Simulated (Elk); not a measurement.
# Polar Kerr effect of MnZn3

How strongly does MnZn3 turn reflected light?

Method: PBE; all-electron APW+lo, Dirac cores, scalar-relativistic bands with second-variational spin-orbit coupling, in Elk 11.2.3 (patched build).

## 1. Set-up

Symmetry: Pm-3m, No. 221, cubic system. The conventional cell has a = 3.860 Å, b = 3.860 Å, c = 3.860 Å, α = 90.00°, β = 90.00°, γ = 90.00°. Mn has 12 Zn at 2.73 Å nearest. Nearest to Zn lie 4 Mn at 2.73 Å and 8 Zn at 2.73 Å. Farther neighbours are not listed.

## 2. Self-consistent run

In a ferromagnet the Kerr effect comes from exchange splitting and spin–orbit coupling together. The parallel order is imposed here; no other order was tried.

In this input [001] lies along z, the axis of the moments and of the light.

The last three numbers of an atom's line are a seed field in its sphere. It points against the wanted moment and shrinks by the factor reducebf each loop.

Contents of elk.in:

```
tasks
  0
  15

xctype
  20

rgkmax
  7.0

nempty
  14

swidth
  0.002

reducebf
  0.5

epsengy
  1e-05

maxscl
  100

lmaxi
  3

spinpol
  .true.

spinorb
  .true.

cmagz
  .true.

sppath
  './'

avec
  7.29434284106 0.00000000000 0.00000000000
  0.00000000000 7.29434284106 0.00000000000
  0.00000000000 0.00000000000 7.29434284106

atoms
  2
  'Mn.in'
  1
  0.0000000000 0.0000000000 0.0000000000   0.000000 0.000000 -0.105000
  'Zn.in'
  3
  0.0000000000 0.5000000000 0.5000000000   0.000000 0.000000 0.000000
  0.5000000000 0.0000000000 0.5000000000   0.000000 0.000000 0.000000
  0.5000000000 0.5000000000 0.0000000000   0.000000 0.000000 0.000000

ngridk
  6 6 6
```

Launch:

```console
OMP_NUM_THREADS=4 elk
```

Numbers of over 12 decimals in the logs are rounded to 6 here.

The log of the run:

```text
Warning(chksvso): spin-orbit splittings by the second variation are low [figures from our tests cut]: local-orbitals by j (lorbdm 7 and 8, zora) mend levels alone

--- INFO.OUT ---
┌─────────────────────────┐
│ Elk code version 11.2.3 │
└─────────────────────────┘

All units are atomic (Hartree, Bohr, etc.)

┌─────────────────────────────────────────────────┐
│ Ground-state run starting from atomic densities │
└─────────────────────────────────────────────────┘

Lattice vectors :
   7.294342841       0.000000000       0.000000000
   0.000000000       7.294342841       0.000000000
   0.000000000       0.000000000       7.294342841

Species : 1 (Mn)
 parameters loaded from : Mn.in
 name : manganese
 nuclear charge    :   -25.00000000
 electronic charge :    25.00000000
 atomic mass :    100145.9370
 muffin-tin radius :    2.400000000
 number of radial points in muffin-tin :    993
 inner part over the whole radius :   0.9953723401E-02
 number on inner part of muffin-tin    :    700
 approximate nuclear radius :   0.7074591925E-04
 number of mesh points to nuclear radius :    330
 atomic positions (lattice), magnetic fields (Cartesian) :
  1 :   0.00000000  0.00000000  0.00000000    0.00000000  0.00000000 -0.10500000

Species : 2 (Zn)
 parameters loaded from : Zn.in
 name : zinc
 nuclear charge    :   -30.00000000
 electronic charge :    30.00000000
 atomic mass :    119233.3130
 muffin-tin radius :    2.400000000
 number of radial points in muffin-tin :    993
 inner part over the whole radius :   0.9843840322E-02
 number on inner part of muffin-tin    :    701
 approximate nuclear radius :   0.7484757725E-04
 number of mesh points to nuclear radius :    337
 atomic positions (lattice), magnetic fields (Cartesian) :
  1 :   0.00000000  0.50000000  0.50000000    0.00000000  0.00000000  0.00000000
  2 :   0.50000000  0.00000000  0.50000000    0.00000000  0.00000000  0.00000000
  3 :   0.50000000  0.50000000  0.00000000    0.00000000  0.00000000  0.00000000

Total number of atoms per unit cell :    4
Total muffin-tin volume :    231.6233432
 ratio of muffin-tin to unit cell volume :   0.5967931239

Spin treatment :
 spin-polarised
 spin-orbit coupling
 global magnetic field (Cartesian) :    0.000000000       0.000000000       0.000000000
 collinear magnetisation in z-direction

Number of Bravais lattice symmetries :   48
Number of crystal symmetries         :    8
Crystal has inversion symmetry
Real symmetric eigensolver will be used

k-point grid :      6     6     6
k-point offset :    0.000000000       0.000000000       0.000000000
k-point set is reduced with full crystal symmetry group
Total number of k-points :       44

Muffin-tin radius times maximum |G+k| :    7.000000000
 using average radius
Maximum |G+k| for APW functions       :    2.916666667
Maximum (1/2)|G+k|²                   :    4.253472222
Maximum |G| for potential and density :    12.00000000
Constant for pseudocharge density :    7
 order of it for each species :   14  14
 order of it for pair densities of each species (exact exchange by exxq0 0: 14) :   10  10
Radial integration step length :    1

G-vector grid sizes :     28    28    28
Number of G-vectors :    11363

Maximum angular momentum used for
 APW functions            :    8
 outer part of muffin-tin :    6
 inner part of muffin-tin :    3

Number of empty states         :     56
Total number of valence states :    182
Total number of core states    :     46

Third-order local-orbitals added for an l without core states : T
Total number of local-orbitals :     89

Exchange-correlation functional :     20     0     0
 Perdew-Burke-Ernzerhof, Phys. Rev. Lett. 77, 3865 (1996)
 gradient requirement :    1
 generalised gradient approximation (GGA)

Smearing type :    3
 Fermi-Dirac
Smearing width :   0.2000000000E-02
Effective electronic temperature (K) :    631.5500496

Mixing type :    3
 Broyden mixing, J. Phys. A: Math. Gen. 17, L317 (1984)

Kohn-Sham potential initialised from atomic data

┌──────────────────────────────┐
│ Self-consistent loop started │
└──────────────────────────────┘

┌─────────────────┐
│ Loop number : 1 │
└─────────────────┘

Energies :
 Fermi                       :     0.106234
 sum of occupied eigenvalues :     -3765.5918948081
 electron kinetic            :      6654.7743830604
 core electron kinetic       :      5901.3922361785
 Coulomb                     :     -12934.574404552
 Coulomb potential           :     -10073.573844383
 nuclear-nuclear             :     -1041.9703083270
 electron-nuclear            :     -13746.241838201
 Hartree                     :      1853.6377419757
 Madelung                    :     -7897.7874823604
 xc potential                :     -346.68942689011
 xc effective B-field        :    -0.89833427001721E-01
 external B-field            :      0.000000
 exchange                    :     -261.56518225266
 correlation                 :     -5.502144
 electron entropic           :    -0.89321496766862E-03
 total energy                :     -6546.8682410806
 (external B-field energy excluded from total)

Density of states at Fermi energy :    71.06441140
 (states/Hartree/unit cell)

Estimated indirect band gap :   0.1689671287E-02
 from k-point 38 to k-point 42
Estimated direct band gap   :   0.2024223946E-02
 at k-point 42

Charges :
 core                        :    46.00000000
 valence                     :    69.00000000
 interstitial                :    4.122059247
 muffin-tins (core leakage)
  species : 1 (Mn)
   atom 1                    :    24.95330494     ( -0.2246775779E-06)
  species : 2 (Zn)
   atom 1                    :    28.64153858     (  0.8601408886E-04)
   atom 2                    :    28.64153858     (  0.8601408886E-04)
   atom 3                    :    28.64155866     (  0.8601408886E-04)
 total in muffin-tins        :    110.8779408
 total calculated charge     :    114.9993095
 total charge                :    115.0000000
 error                       :   0.6904581726E-03

Moments :
 interstitial                :  -0.9449297184E-01
 muffin-tins
  species : 1 (Mn)
   atom 1                    :    2.159480618
  species : 2 (Zn)
   atom 1                    :  -0.6087403766E-01
   atom 2                    :  -0.6087403766E-01
   atom 3                    :  -0.6090673822E-01
 total in muffin-tins        :    1.976825805
 total moment                :    1.882332833

[... earlier loops left out ...]

┌──────────────────┐
│ Loop number : 21 │
└──────────────────┘

Energies :
 Fermi                       :     0.240677
 sum of occupied eigenvalues :     -3758.1540669408
 electron kinetic            :      6660.1534796970
 core electron kinetic       :      5901.0780855344
 Coulomb                     :     -12939.787235611
 Coulomb potential           :     -10070.877503244
 nuclear-nuclear             :     -1041.9703083270
 electron-nuclear            :     -13758.781785573
 Hartree                     :      1860.9648582887
 Madelung                    :     -7904.3484839890
 xc potential                :     -347.24210707245
 xc effective B-field        :    -0.187936
 external B-field            :      0.000000
 exchange                    :     -261.85175727569
 correlation                 :     -5.503060
 electron entropic           :    -0.79781440320774E-03
 total energy                :     -6546.9893706733
 (external B-field energy excluded from total)

Density of states at Fermi energy :    58.87089450
 (states/Hartree/unit cell)

Estimated indirect band gap :   0.1817198886E-02
 from k-point 21 to k-point 9
Estimated direct band gap   :   0.7331252917E-02
 at k-point 5

Charges :
 core                        :    46.00000000
 valence                     :    69.00000000
 interstitial                :    4.279237983
 muffin-tins (core leakage)
  species : 1 (Mn)
   atom 1                    :    23.73322000     ( -0.2246776347E-06)
  species : 2 (Zn)
   atom 1                    :    28.99583640     (  0.8076271269E-04)
   atom 2                    :    28.99583640     (  0.8076271269E-04)
   atom 3                    :    28.99586922     (  0.8076223012E-04)
 total in muffin-tins        :    110.7207620
 total calculated charge     :    114.9993428
 total charge                :    115.0000000
 error                       :   0.6571896341E-03

Moments :
 interstitial                :  -0.1491118923E-01
 muffin-tins
  species : 1 (Mn)
   atom 1                    :    3.170477632
  species : 2 (Zn)
   atom 1                    :  -0.7309140347E-01
   atom 2                    :  -0.7309140347E-01
   atom 3                    :  -0.7315863224E-01
 total in muffin-tins        :    2.951136192
 total moment                :    2.936225003

┌──────────────────────────────┐
│ Self-consistent loop stopped │
└──────────────────────────────┘

Wrote STATE.OUT
```

The job ended after 6.3 min (4 threads of Arm Neoverse V2, shared host; peak memory 0.36 GiB).

Spin moment in the muffin-tin sphere by atom:

| atom | spin moment in the muffin-tin sphere (μB) |
| --- | --- |
| Mn1 | 3.17 |
| Zn2 | -0.07 |
| Zn3 | -0.07 |
| Zn4 | -0.07 |

Numbers from this step:

- density of states at the Fermi level: 2.163 states/eV/cell
- moment between the spheres: -0.01491 μB
- magnetization: 2.936 μB
- final state: ferromagnetic

After 21 cycles the largest moment stands at 3.17 μB.

Orbital moment <L> in the sphere by atom:

| atom | x (μB) | y (μB) | z (μB) | size |
| --- | --- | --- | --- | --- |
| Mn1 | 0.0000 | 0.0000 | 0.0109 | 0.0109 |
| Zn2 | 0.0000 | 0.0000 | 0.0000 | 0.0000 |
| Zn3 | 0.0000 | 0.0000 | 0.0000 | 0.0000 |
| Zn4 | 0.0000 | 0.0000 | 0.0006 | 0.0006 |

## 3. States and momentum matrix elements on a finer mesh

Optical spectra need more k points than the density, so the states are solved once on a finer mesh in the saved potential.

Edit elk.in of step 2 so:

```diff
@@ -1,4 +1,4 @@
 tasks
-  0
-  15
+  1
+  120
 
@@ -23,3 +23,3 @@
 maxscl
-  100
+  1
 
@@ -49,3 +49,3 @@
   1
-  0.0000000000 0.0000000000 0.0000000000   0.000000 0.000000 -0.105000
+  0.0000000000 0.0000000000 0.0000000000   0.000000 0.000000 -0.000105
   'Zn.in'
@@ -57,2 +57,2 @@
 ngridk
-  6 6 6
+  10 10 10
```

Launch:

```console
OMP_NUM_THREADS=4 elk
```

The log of the run:

```text
Warning(chksvso): spin-orbit splittings by the second variation are low [figures from our tests cut]: local-orbitals by j (lorbdm 7 and 8, zora) mend levels alone

--- INFO.OUT ---
┌─────────────────────────┐
│ Elk code version 11.2.3 │
└─────────────────────────┘

All units are atomic (Hartree, Bohr, etc.)

┌──────────────────────────────────────────┐
│ Ground-state run resuming from STATE.OUT │
└──────────────────────────────────────────┘

Lattice vectors :
   7.294342841       0.000000000       0.000000000
   0.000000000       7.294342841       0.000000000
   0.000000000       0.000000000       7.294342841

Species : 1 (Mn)
 muffin-tin radius :    2.400000000
 atomic positions (lattice), magnetic fields (Cartesian) :
  1 :   0.00000000  0.00000000  0.00000000    0.00000000  0.00000000  0.00000000

Species : 2 (Zn)
 muffin-tin radius :    2.400000000
 atomic positions (lattice), magnetic fields (Cartesian) :
  1 :   0.00000000  0.50000000  0.50000000    0.00000000  0.00000000  0.00000000
  2 :   0.50000000  0.00000000  0.50000000    0.00000000  0.00000000  0.00000000
  3 :   0.50000000  0.50000000  0.00000000    0.00000000  0.00000000  0.00000000

Total number of atoms per unit cell :    4
Total muffin-tin volume :    231.6233432
 ratio of muffin-tin to unit cell volume :   0.5967931239

Spin treatment :
 spin-polarised
 spin-orbit coupling
 global magnetic field (Cartesian) :    0.000000000       0.000000000       0.000000000
 collinear magnetisation in z-direction

Number of Bravais lattice symmetries :   48
Number of crystal symmetries         :    8
Crystal has inversion symmetry
Real symmetric eigensolver will be used

k-point grid :     10    10    10
k-point offset :    0.000000000       0.000000000       0.000000000
[...]
Coulomb                     :     -12939.786337805
 Coulomb potential           :     -10070.864851155
 nuclear-nuclear             :     -1041.9703083270
 electron-nuclear            :     -13758.790393980
 Hartree                     :      1860.9743645025
 Madelung                    :     -7904.3539122271
 xc potential                :     -347.25419755773
 xc effective B-field        :    -0.184982
 external B-field            :      0.000000
 exchange                    :     -261.85068720038
 correlation                 :     -5.503214
 electron entropic           :    -0.92551495013815E-03
 total energy                :     -6546.9895236204
 (external B-field energy excluded from total)

Density of states at Fermi energy :    72.21075342
 (states/Hartree/unit cell)

Estimated indirect band gap :   0.4331467438E-04
 from k-point 30 to k-point 8
Estimated direct band gap   :   0.3570543796E-03
 at k-point 74

Charges :
 core                        :    46.00000000
 valence                     :    69.00000000
 interstitial                :    4.277719144
 muffin-tins (core leakage)
  species : 1 (Mn)
   atom 1                    :    23.73494965     ( -0.2246776347E-06)
  species : 2 (Zn)
   atom 1                    :    28.99579236     (  0.8076271284E-04)
   atom 2                    :    28.99579236     (  0.8076271284E-04)
   atom 3                    :    28.99574648     (  0.8076223069E-04)
 total in muffin-tins        :    110.7222809
 total calculated charge     :    114.9993334
 total charge                :    115.0000000
 error                       :   0.6666427157E-03

Moments :
 interstitial                :  -0.2591400625E-01
 muffin-tins
  species : 1 (Mn)
   atom 1                    :    3.141267138
  species : 2 (Zn)
   atom 1                    :  -0.7660320146E-01
   atom 2                    :  -0.7660320146E-01
   atom 3                    :  -0.7666480264E-01
 total in muffin-tins        :    2.911395932
 total moment                :    2.885481926

┌──────────────────────────────┐
│ Self-consistent loop stopped │
└──────────────────────────────┘
```

The job ended after 2.4 min (4 threads; peak memory 0.5 GiB; 9.3 min of CPU time).

Numbers from this step:

| Quantity | Value |
| --- | --- |
| magnetization | 2.885 μB |
| largest moment | 3.141 μB |

## 4. Optics with a broadening of 0.30 eV

The broadening stands for the lifetime of the excited states; it lowers and widens the peaks.

Edit elk.in of step 3 so:

```diff
@@ -1,4 +1,4 @@
 tasks
-  1
-  120
+  121
+  122
 
@@ -14,3 +14,3 @@
 swidth
-  0.002
+  0.011
 
@@ -23,3 +23,3 @@
 maxscl
-  1
+  100
 
@@ -35,2 +35,5 @@
 cmagz
+  .true.
+
+intraband
   .true.
@@ -58 +61,10 @@
   10 10 10
+
+wplot
+  240 100 0
+  0.00000 0.30000
+
+optcomp
+  1 1
+  1 2
+  3 3
```

Launch:

```console
OMP_NUM_THREADS=4 elk
```

The log of the run:

```text
┌─────────────────────────────────┐
│ Elk code version 11.2.3 started │
└─────────────────────────────────┘

Info(readinput): the functional depends on the density's gradient
 muffin-tin radial points multiplied by    2.00000
 (not where nrmtscf is given)

┌────────────────────┐
│ Current task : 121 │
└────────────────────┘

Info(dielectric):
 dielectric tensor written to EPSILON_ij.OUT
 optical conductivity written to SIGMA_ij.OUT
 plasma frequency written to PLASMA_ij.OUT
 for components
  i = 1, j = 1
  i = 1, j = 2
  i = 3, j = 3

┌────────────────────┐
│ Current task : 122 │
└────────────────────┘

Warning(chksvso): spin-orbit splittings by the second variation are low [figures from our tests cut]: local-orbitals by j (lorbdm 7 and 8, zora) mend levels alone

Info(dielectric):
 dielectric tensor written to EPSILON_ij.OUT
 optical conductivity written to SIGMA_ij.OUT
 plasma frequency written to PLASMA_ij.OUT
 for components
  i = 1, j = 1
  i = 1, j = 2

Info(moke):
 complex Kerr angle in degrees written to KERR.OUT

┌──────────────────┐
│ Elk code stopped │
└──────────────────┘
```

Elapsed: 70 s, on 4 threads; peak memory 0.04 GiB.

Intraband term included. Table of polar Kerr angle by photon energy; values in degrees:

| photon energy (eV) | rotation | ellipticity |
| --- | --- | --- |
| 0.0 | 0 | 0 |
| 0.5 | -0.00513 | -0.0213 |
| 1.0 | -0.0268 | -0.0963 |
| 1.5 | 0.115 | -0.227 |
| 2.0 | 0.327 | -0.0470 |
| 2.5 | 0.229 | 0.180 |
| 3.0 | 0.0443 | 0.150 |
| 3.5 | 0.0174 | 0.0744 |
| 4.0 | 0.0488 | 0.0532 |
| 4.5 | 0.0352 | 0.0465 |
| 5.0 | 0.0132 | 0.0101 |
| 5.5 | 0.0544 | -0.00422 |
| 6.0 | 0.0674 | 0.0131 |
| 6.5 | 0.0835 | -0.00716 |
| 7.0 | 0.0952 | 0.0375 |
| 7.5 | 0.0753 | 0.0137 |
| 8.0 | 0.170 | 0.0979 |

Intraband term included. Optical conductivity against photon energy:

| photon energy (eV) | Re sigma xx (S/cm) | Im sigma xx (S/cm) | Re sigma xy (S/cm) | Im sigma xy (S/cm) | Re sigma zz (S/cm) | Im sigma zz (S/cm) |
| --- | --- | --- | --- | --- | --- | --- |
| 0.00 | 24882 | 0 | -98.0 | 0 | 24677 | 0 |
| 0.25 | 16180 | 10957 | -80.5 | -24.4 | 16046 | 10855 |
| 0.50 | 8412 | 9917 | -66.3 | -19.0 | 8353 | 9821 |
| 0.75 | 5377 | 7261 | -70.9 | -15.4 | 5345 | 7187 |
| 1.00 | 4325 | 5274 | -81.1 | -21.8 | 4305 | 5214 |
| 1.25 | 3929 | 3899 | -87.2 | -40.8 | 3917 | 3850 |
| 1.50 | 3809 | 2890 | -81.8 | -60.9 | 3797 | 2849 |
| 1.75 | 3961 | 2012 | -70.5 | -82.3 | 3951 | 1976 |
| 2.00 | 4302 | 1582 | -44.8 | -98.3 | 4293 | 1550 |
| 2.25 | 4354 | 1188 | -17.3 | -97.6 | 4346 | 1158 |
| 2.50 | 4659 | 581 | 2.87 | -89.0 | 4653 | 552 |
| 2.75 | 5319 | 99.1 | 19.2 | -78.8 | 5314 | 70.9 |
| 3.00 | 6360 | 2.12 | 31.2 | -61.7 | 6360 | -24.0 |
| 3.25 | 7249 | 509 | 31.4 | -46.4 | 7249 | 489 |
| 3.50 | 7928 | 1161 | 29.8 | -32.3 | 7927 | 1140 |
| 3.75 | 8579 | 2362 | 16.2 | -30.5 | 8577 | 2345 |
| 4.00 | 8306 | 3896 | 29.4 | -36.9 | 8305 | 3879 |
| 4.25 | 7279 | 4737 | 28.6 | -19.5 | 7278 | 4722 |
| 4.50 | 6674 | 4948 | 26.8 | -14.9 | 6672 | 4933 |
| 4.75 | 6202 | 5369 | 23.0 | -5.86 | 6200 | 5354 |
| 5.00 | 5496 | 5833 | 6.77 | -3.80 | 5495 | 5820 |
| 5.25 | 4543 | 5951 | 7.05 | -15.9 | 4542 | 5938 |
| 5.50 | 3733 | 5676 | 10.4 | -15.6 | 3732 | 5663 |
| 5.75 | 3252 | 5254 | 13.7 | -15.4 | 3251 | 5241 |
| 6.00 | 2949 | 4899 | 13.5 | -10.5 | 2948 | 4887 |
| 6.25 | 2771 | 4584 | 10.4 | -9.99 | 2770 | 4574 |
| 6.50 | 2661 | 4308 | 9.35 | -13.6 | 2660 | 4297 |
| 6.75 | 2705 | 4152 | 14.7 | -13.6 | 2704 | 4142 |
| 7.00 | 2624 | 4207 | 16.2 | -9.30 | 2623 | 4197 |
| 7.25 | 2353 | 4182 | 14.0 | -5.25 | 2352 | 4172 |
| 7.50 | 2126 | 3976 | 9.32 | -6.67 | 2125 | 3967 |
| 7.75 | 2041 | 3767 | 12.8 | -12.3 | 2040 | 3757 |
| 8.00 | 2005 | 3644 | 23.6 | -7.66 | 2005 | 3635 |

(Continued in part 2 of 2.)

[Logs and program files are shortened in this print: banners, set-up blocks, solver, clock and traceback lines can be left out without a mark of their own.]

[Logs are printed without paths, hosts, clocks, repeated set-up lines and the standing remarks that a program may print on its own settings, such as how far it seeks lower states.]

[Hosts, paths, dates, database ids (printed as entryN), source tags and the programs' standing remarks are cut or masked in the printed files.]

[Where a cell is said to come from a database of computed structures, the database is the Materials Project.]
